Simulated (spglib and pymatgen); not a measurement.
**Sc₃CoC₄: one structure**

Data:

```yaml
crystal:
  lattice:
    - [-1.71851, 2.16109, 5.97191]
    - [1.71851, -2.16109, 5.97191]
    - [1.71851, 2.16109, -5.97191]
  atoms:
    - { symbol: Sc, position: [0.50000, 0.00000, 0.50000] }
    - { symbol: Sc, position: [0.18816, 0.18816, 0.00000] }
    - { symbol: Sc, position: [0.81184, 0.81184, 0.00000] }
    - { symbol: Co, position: [0.00000, 0.50000, 0.50000] }
    - { symbol: C, position: [0.20874, 0.37660, 0.83214] }
    - { symbol: C, position: [0.79126, 0.62340, 0.16786] }
    - { symbol: C, position: [0.54446, 0.37660, 0.16786] }
    - { symbol: C, position: [0.45554, 0.62340, 0.83214] }
```

Q: Reduce this cell to its standard setting and name the space group.

A: Orthorhombic, point group mmm, Pearson symbol oI16; the primitive cell holds 8 atoms. Sites, in one of the equivalent choices of origin:

Space group Immm (No. 71); a = 3.437 Å, b = 4.322 Å, c = 11.944 Å, α = 90.00°, β = 90.00°, γ = 90.00°

```tsv
atom	site	symmetry	x	y	z
Sc	2d	mmm	0.0000	0.5000	0.0000
Sc	4i	mm2	0.0000	0.0000	0.1882
Co	2b	mmm	0.5000	0.0000	0.0000
C	8l	m..	0.0000	0.1679	0.3766
```

The structure is the DFT-relaxed one (GGA, GGA+U or r2SCAN) of Materials Project entry mp-5075. By spglib and pymatgen, symprec 0.01 Å.
